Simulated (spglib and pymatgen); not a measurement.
**Bi5IO7: one structure**

Data:

```
Bi5IO7
1.0
    9.29560    -2.11403     0.00000
    9.29560     2.11403     0.00000
   -3.78489     0.00000    12.68119
Bi I O
10 2 14
Direct
  0.20490   0.20490   0.36830
  0.79510   0.79510   0.63170
  0.60390   0.60390   0.12660
  0.39610   0.39610   0.87340
  0.53090   0.53090   0.36420
  0.46910   0.46910   0.63580
  0.87770   0.87770   0.40860
  0.12230   0.12230   0.59140
  0.26080   0.26080   0.13130
  0.73920   0.73920   0.86870
  0.07090   0.07090   0.87480
  0.92910   0.92910   0.12520
  0.84990   0.84990   0.83330
  0.15010   0.15010   0.16670
  0.37360   0.37360   0.70250
  0.62640   0.62640   0.29750
  0.71610   0.71610   0.11530
  0.28390   0.28390   0.88470
  0.07090   0.07090   0.41270
  0.92910   0.92910   0.58730
  0.77230   0.77230   0.43920
  0.22770   0.22770   0.56080
  0.69790   0.69790   0.70450
  0.30210   0.30210   0.29550
  0.58610   0.58610   0.52840
  0.41390   0.41390   0.47160
```

Q: Determine the space group and list the independent atoms.

A: Monoclinic, point group 2/m, Pearson symbol mS52; the primitive cell holds 26 atoms. Sites, in one of the equivalent choices of origin:

Space group C2/m (No. 12); a = 18.5912 Å, b = 4.2281 Å, c = 13.2340 Å, α = γ = 90.00°, β = 106.62°

```json
[
 {"atom": "Bi", "site": "4i", "symmetry": "m", "x": "0.2049", "y": "0.0000", "z": "0.3683"},
 {"atom": "Bi", "site": "4i", "symmetry": "m", "x": "0.1039", "y": "0.5000", "z": "0.1266"},
 {"atom": "Bi", "site": "4i", "symmetry": "m", "x": "0.0309", "y": "0.5000", "z": "0.3642"},
 {"atom": "Bi", "site": "4i", "symmetry": "m", "x": "0.1223", "y": "0.0000", "z": "0.5914"},
 {"atom": "Bi", "site": "4i", "symmetry": "m", "x": "0.2608", "y": "0.0000", "z": "0.1313"},
 {"atom": "I", "site": "4i", "symmetry": "m", "x": "0.0709", "y": "0.0000", "z": "0.8748"},
 {"atom": "O", "site": "4i", "symmetry": "m", "x": "0.1501", "y": "0.0000", "z": "0.1667"},
 {"atom": "O", "site": "4i", "symmetry": "m", "x": "0.1264", "y": "0.5000", "z": "0.2975"},
 {"atom": "O", "site": "4i", "symmetry": "m", "x": "0.2161", "y": "0.5000", "z": "0.1153"},
 {"atom": "O", "site": "4i", "symmetry": "m", "x": "0.0709", "y": "0.0000", "z": "0.4127"},
 {"atom": "O", "site": "4i", "symmetry": "m", "x": "0.2277", "y": "0.0000", "z": "0.5608"},
 {"atom": "O", "site": "4i", "symmetry": "m", "x": "0.3021", "y": "0.0000", "z": "0.2955"},
 {"atom": "O", "site": "4i", "symmetry": "m", "x": "0.4139", "y": "0.0000", "z": "0.4716"}
]
```

Structure: Materials Project mp-540977, relaxed with DFT. By spglib and pymatgen, symprec 0.01 Å.
